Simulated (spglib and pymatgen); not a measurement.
Consider the following.

```yaml
crystal:
  lattice:
    - [1.86678, -6.31721, 0.00000]
    - [1.86678, 6.31721, 0.00000]
    - [0.00000, 0.00000, 34.93992]
  atoms:
    - { symbol: Tm, position: [0.98120, 0.01880, 0.13290] }
    - { symbol: Tm, position: [0.01880, 0.98120, 0.86710] }
    - { symbol: Tm, position: [0.01880, 0.98120, 0.63290] }
    - { symbol: Tm, position: [0.98120, 0.01880, 0.36710] }
    - { symbol: Tm, position: [0.76040, 0.23960, 0.68280] }
    - { symbol: Tm, position: [0.23960, 0.76040, 0.31720] }
    - { symbol: Tm, position: [0.23960, 0.76040, 0.18280] }
    - { symbol: Tm, position: [0.76040, 0.23960, 0.81720] }
    - { symbol: Tm, position: [0.74270, 0.25730, 0.05790] }
    - { symbol: Tm, position: [0.25730, 0.74270, 0.94210] }
    - { symbol: Tm, position: [0.25730, 0.74270, 0.55790] }
    - { symbol: Tm, position: [0.74270, 0.25730, 0.44210] }
    - { symbol: Tm, position: [0.51050, 0.48950, 0.75000] }
    - { symbol: Tm, position: [0.48950, 0.51050, 0.25000] }
    - { symbol: Tm, position: [0.00000, 0.00000, 0.00000] }
    - { symbol: Tm, position: [0.00000, 0.00000, 0.50000] }
    - { symbol: S, position: [0.60310, 0.39690, 0.33720] }
    - { symbol: S, position: [0.39690, 0.60310, 0.66280] }
    - { symbol: S, position: [0.39690, 0.60310, 0.83720] }
    - { symbol: S, position: [0.60310, 0.39690, 0.16280] }
    - { symbol: S, position: [0.66510, 0.33490, 0.61170] }
    - { symbol: S, position: [0.33490, 0.66510, 0.38830] }
    - { symbol: S, position: [0.33490, 0.66510, 0.11170] }
    - { symbol: S, position: [0.66510, 0.33490, 0.88830] }
    - { symbol: S, position: [0.64660, 0.35340, 0.51620] }
    - { symbol: S, position: [0.35340, 0.64660, 0.48380] }
    - { symbol: S, position: [0.35340, 0.64660, 0.01620] }
    - { symbol: S, position: [0.64660, 0.35340, 0.98380] }
    - { symbol: S, position: [0.88510, 0.11490, 0.29670] }
    - { symbol: S, position: [0.11490, 0.88510, 0.70330] }
    - { symbol: S, position: [0.11490, 0.88510, 0.79670] }
    - { symbol: S, position: [0.88510, 0.11490, 0.20330] }
    - { symbol: S, position: [0.14260, 0.85740, 0.25000] }
    - { symbol: S, position: [0.85740, 0.14260, 0.75000] }
    - { symbol: S, position: [0.91020, 0.08980, 0.93160] }
    - { symbol: S, position: [0.08980, 0.91020, 0.06840] }
    - { symbol: S, position: [0.08980, 0.91020, 0.43160] }
    - { symbol: S, position: [0.91020, 0.08980, 0.56840] }
```

Problem. Reduce this cell to its standard setting and name the space group.

Solution. Orthorhombic, point group mmm, Pearson symbol oS76; the primitive cell holds 38 atoms. Sites, in one of the equivalent choices of origin:

Space group Cmcm (No. 63); a = 3.734 Å, b = 12.634 Å, c = 34.940 Å, α = β = γ = 90.00°

```csv
atom,site,symmetry,x,y,z
Tm,8f,m..,0.0000,0.0188,0.6329
Tm,8f,m..,0.0000,0.2396,0.1828
Tm,8f,m..,0.0000,0.7427,0.0579
Tm,4c,m2m,0.0000,0.4895,0.2500
Tm,4a,2/m..,0.0000,0.0000,0.0000
S,8f,m..,0.0000,0.6031,0.1628
S,8f,m..,0.0000,0.3349,0.1117
S,8f,m..,0.0000,0.3534,0.0162
S,8f,m..,0.0000,0.1149,0.7033
S,4c,m2m,0.0000,0.1426,0.2500
S,8f,m..,0.0000,0.0898,0.0684
```

The structure is the DFT-relaxed one (GGA, GGA+U or r2SCAN) of Materials Project entry mp-18680. Worked out with spglib and pymatgen to 0.01 Å.
